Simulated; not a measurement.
A run for the program: U-PBE/def2-TZVPP on NaMg, 2S+1 = 2, a spin state set in the input, which need not be the lowest, a point of a bond scan (R = 3.421 Å).

Input for the program:
```yaml
crystal:
  periodic: [false, false, false]
  atoms:
    - {symbol: Na, position_ang: [0.00000000, 0.00000000, 0.00000000]}
    - {symbol: Mg, position_ang: [0.00000000, 0.00000000, 3.42064700]}
basis:
  gaussian:
    orbitals: def2-TZVPP
    pivot_positions_ang: [[0.00000000, 0.00000000, 0.00000000], [0.00000000, 0.00000000, 3.42064700]]
hamiltonian:
  xc: {name: PBE}
magnetization: {spin_polarized: true, initial_magnetization: 1}
output: {forces: true, orbitals: {seedname: ./end}}
```

The head of its log:

```
WARN dft: RAYON_NUM_THREADS=1 ignored (pool sized by the plan → 1); use --threads N
Functional definition: PBE
integrals: 0.02 GiB planned
565 factors; their error is unknown
mean field: 0.15 GiB planned
mean field evaluation 1: about -9853.4697 eV, gradient 4.1e0 eV
mean field evaluation 2: about -9853.5050 eV, gradient 3.5e0 eV
```

**Question.** Give the final energy of this run.

**Answer.** -362.1118 hartree.
